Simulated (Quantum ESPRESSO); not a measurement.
Field gradients of CsNbN2 from PBE PAW (JTH datasets; density from pw.x of a modified build of Quantum ESPRESSO, gradients reconstructed from it by a script), 25 Ha, k-mesh 5×5×5 through Γ:

```xyz
8
Lattice="0.0000 4.4812 4.4812 4.4812 0.0000 4.4812 4.4812 4.4812 0.0000" Properties=species:S:1:pos:R:3 pbc="T T T"
Cs     2.2406     2.2406     2.2406
Cs     0.0000     0.0000     0.0000
Nb     6.7217     6.7217     6.7217
Nb     4.4812     4.4812     4.4812
N      5.6015     5.6014     5.6014
N      5.6014     3.3609     3.3609
N      3.3609     3.3609     5.6014
N      3.3609     5.6014     3.3609
```
The cell comes from the Materials Project (a computed structure). It is CsNbN2 in Fd-3m; whether this form has been observed was not checked. Stability against distortions was not tested. The run has no spin polarisation.

Vzz is the sum of three terms, each taken along its main axis: the smooth valence density, the ions (nucleus and frozen core) with the augmentation charges of all other spheres, and the all-electron minus smooth density in the atom's own sphere. The split hangs on the datasets.  Cores are frozen. Against all-electron runs on small test molecules, this scheme's |Vzz| missed by under 1 % on N.

```json
[
 {"site": "N (atoms 5, 6, 7, 8)", "smooth valence density": "-1.055", "ions and other spheres": "0.968", "own sphere": "(withheld)", "Vzz (a.u.)": "(withheld)"}
]
```

Question: What belongs in the gaps?

Answer: 
- N (atoms 5, 6, 7, 8), own sphere: -0.172
- N (atoms 5, 6, 7, 8), Vzz (a.u.): -0.259
